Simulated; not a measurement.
Output of an unnamed-code run (abridged):

```
WARN dft: RAYON_NUM_THREADS=1 ignored (pool sized by the plan → 1); use --threads N
Pseudopotentials: kind: paw
Pseudopotential: Hg, paw, valence charge 20
Pseudopotential: I, paw, valence charge 17
Crystal: 6 atoms, lattice volume = 255.163 Å³
Basis set: ecut = 420 eV, 5007 PW (Γ), exchange–correlation on 60×60×192 points (8 copies of the dense FFT grid, shifted against one another)
Bands: 65, of which v1, the nominal top of the filled ones, is band 54 counted from 1 (53 counted from 0)
Symmetry: 2 space group operations
Space group: Cm (ITA 8), of the structure as read, at distance tolerance 6.3e-5 Å
k-points: 9 of 25 (time reversal used)
PAW frozen core: Hg, regenerated for the run's functional, and the local potential with it
PAW frozen core: I, regenerated for the run's functional, and the local potential with it
Initial density: superposition of atomic densities (neutral atoms: chi_scale 0, normalization atom), corrected by the library's trained network
Initial wavefunctions: pseudopotential atomic-orbital guess
Eigensolver: davidson
Functional: x = pbesol(κ = 0.804, μ = 0.12345679012345678), c = pbesol(β = 0.046)
SCF iter   1: F=—  HF=-57066.676780 eV  |F-HF|=—  |Δ(HF+E_count)|=         —  Δρ=1.99e-3  dr2=7.71e-3  ethr=1.77e-3  ⟨swp⟩=8.3  Hψ=2543  notcnv=0  defer=6
all-band conjugate gradients solve this SCF's bands
preconditioner: auto → Resta (q_TF=auto, 2.364 Å⁻¹)
SCF iter   2: F=—  HF=-57066.677649 eV  |F-HF|=—  |Δ(HF+E_count)|=   8.69e-4  Δρ=1.05e-3  dr2=3.74e-3  ethr=7.14e-6  ⟨swp⟩=2.6  Hψ=1145  notcnv=0  defer=42
SCF iter   3: F=—  HF=-57066.677389 eV  |F-HF|=—  |Δ(HF+E_count)|=   2.61e-4  Δρ=3.29e-4  dr2=2.99e-4  ethr=3.46e-6  ⟨swp⟩=2.0  Hψ=828  notcnv=0  defer=42
SCF iter   4: F=—  HF=-57066.677516 eV  |F-HF|=—  |Δ(HF+E_count)|=   1.27e-4  Δρ=1.11e-4  dr2=3.78e-5  ethr=2.77e-7  ⟨swp⟩=2.3  Hψ=927  notcnv=0  defer=42
SCF iter   5: F=—  HF=-57066.677564 eV  |F-HF|=—  |Δ(HF+E_count)|=   4.84e-5  Δρ=3.89e-5  dr2=8.26e-6  ethr=3.50e-8  ⟨swp⟩=2.0  Hψ=773  notcnv=0  defer=42
SCF iter   6: F=—  HF=-57066.677571 eV  |F-HF|=—  |Δ(HF+E_count)|=   7.35e-6  Δρ=1.25e-5  dr2=1.57e-6  ethr=7.65e-9  ⟨swp⟩=2.0  Hψ=747  notcnv=0  defer=42
SCF iter   7: F=—  HF=-57066.677572 eV  |F-HF|=—  |Δ(HF+E_count)|=   7.20e-7  Δρ=5.47e-6  dr2=2.61e-7  ethr=1.45e-9  ⟨swp⟩=2.1  Hψ=688  notcnv=0  defer=42
SCF iter   8: F=-57066.677572 eV  HF=-57066.677572 eV  |F-HF|=2.25e-8  |Δ(HF+E_count)|=   1.53e-7  Δρ=1.92e-6  dr2=1.49e-8  ethr=9.26e-11  ⟨swp⟩=13.7  Hψ=2799  notcnv=0
SCF 1 converged in 8 iterations: F = -57066.677572 eV  dr2 = 1.49e-8
SCF converged after 8 iterations
Free energy (F): -57066.677572 eV
Harris-Foulkes:  -57066.677572 eV  (|F-HF|=2.25e-8)
Internal energy: -57066.677572 eV  (E = F + TS)
E sigma→0 (E₀):  -57066.677572 eV
Fermi energy:    5.493349 eV
--- Per-component energies (eV) ---
  E_band       = -2718.847039
  E_kinetic    = 1960.258086
  E_local      = -16639.152562  (includes V_loc(G=0)·N_el)
  E_nonlocal   = -202.403981
  E_hartree    = 7873.186546
  E_xc         = -942.179949
  E_vxc        = -1031.087172  (∫ρ·V_xc dr)
  E_paw        = -38546.383994  (= ΣΔE_a)
  E_vpaw       = -2552.841487  (= ΣTr[D̂ρ^β])
  E_aug_tail   = 0.001836  (compensation charges beyond the density's cutoff)
  E_ewald      = -10572.309425
  E_core_change = 2.305871  (= ΣΔE_core)
  E_smearing   = -0.000000  (= −TS)
  E_closure    = 0.000000  (closes the sum)
  Σ components = -57066.677572   (vs F -57066.677572, Δ=0.00e0)
--- Forces (eV/Å), atoms counted from 1 ---
  atom   1  Hg     0.00000000    -0.37719437    -0.43829330
  atom   2  Hg     0.00000000    -0.00831298     0.01418802
  atom   3  I      0.00000000     0.00150422    -0.06884860
  atom   4  I      0.00000000     0.20558927     0.16216607
  atom   5  I      0.00000000    -0.00606133     0.05955858
  atom   6  I      0.00000000     0.18448249     0.27122757
  max |Σ_I F_I| component: 7.30e-6 eV/Å
--- Stress (GPa, compression-positive) ---
       -0.480503       0.000000       0.000000
        0.000000      -0.538922       0.026345
        0.000000       0.026345      -0.575545
  P = ⅓ Tr σ = -0.5317 GPa (-5.317 kbar)
  The stress holds the Pulay correction. Without it, at fixed plane waves, as pw.x and ABINIT print it: P = -0.5540 GPa
--- Band table (eV; the first three rows and the last of 9) ---
  k-point 0: bands = ["-109.4566", "-109.4488", "-57.9923", "-57.9835", "-57.7971", "-57.7935", "-57.7894", "-57.7859", "-39.5344", "-39.4636", "-39.4629", "-39.4596", "-39.4440", "-39.3944", "-39.3874", "-39.3750", "-39.3746", "-39.3738", [...]
  k-point 1: bands = ["-109.4566", "-109.4488", "-57.9923", "-57.9836", "-57.7971", "-57.7935", "-57.7894", "-57.7859", "-39.5344", "-39.4636", "-39.4629", "-39.4597", "-39.4440", "-39.3944", "-39.3874", "-39.3750", "-39.3745", "-39.3738", [...]
  k-point 2: bands = ["-109.4566", "-109.4487", "-57.9923", "-57.9836", "-57.7971", "-57.7935", "-57.7895", "-57.7859", "-39.5344", "-39.4636", "-39.4628", "-39.4597", "-39.4441", "-39.3944", "-39.3873", "-39.3750", "-39.3745", "-39.3738", [...]
  k-point 8: bands = ["-109.4566", "-109.4487", "-57.9923", "-57.9836", "-57.7971", "-57.7936", "-57.7895", "-57.7860", "-39.5345", "-39.4635", "-39.4627", "-39.4597", "-39.4441", "-39.3943", "-39.3873", "-39.3751", "-39.3744", "-39.3737", [...]
```

The structure:

```xyz
6
Lattice="2.4705 -3.7081 0.0000 2.4705 3.7081 0.0000 0.0000 0.0000 13.9267" Properties=species:S:1:pos:R:3 pbc="T T T"
Hg     2.4705    -1.1607     0.0674
Hg     2.4705     1.1607     6.9807
I      2.4705    -0.7613     8.7891
I      2.4705     0.7613     1.8258
I      2.4705     3.0779     5.1660
I      2.4705    -3.0779    12.1293
```

Question: Reconstruct the input of this run.

Answer: Other spellings and defaults could give the same log, and not every line can be read from it. The input that was run (DFT, PBEsol, plane waves, default PAW files made with PBE):

Input for the unnamed code:
```yaml
# HgI2
crystal:
  lattice:
    - [2.470540, -3.708071, 0.000000]
    - [2.470540, 3.708071, 0.000000]
    - [0.000000, 0.000000, 13.926677]
  atoms:
    - { symbol: Hg, position: [0.656510, 0.343490, 0.004840] }
    - { symbol: Hg, position: [0.343490, 0.656510, 0.501250] }
    - { symbol: I, position: [0.602650, 0.397350, 0.631100] }
    - { symbol: I, position: [0.397350, 0.602650, 0.131100] }
    - { symbol: I, position: [0.084970, 0.915030, 0.370940] }
    - { symbol: I, position: [0.915030, 0.084970, 0.870940] }
basis:
  ecutwfc: 420.0 eV
kpoints:
  mp_grid:
    grid: [5, 5, 1]
hamiltonian:
  xc: pbesol
  pseudopotentials:
    kind: paw
scf:
  occupations:
    method: fermi_dirac
    width: 0.02 eV
output:
  forces: true
  eigenvalues: true
  stress: true
```

The starting cell comes from a database of computed structures (which also holds hypothetical and non-ambient phases and stackings), without a prior relaxation at this level. Its lattice was rescaled by up to half a per cent. One atom was moved a little off its site on purpose. Spin-orbit coupling is off. The unnamed code's pressure includes its estimate of the finite-basis (Pulay) stress. Another mesh or the band path of this cell gives a smaller gap, so this value is not converged in the mesh.

The unnamed code is a program for electronic structure.
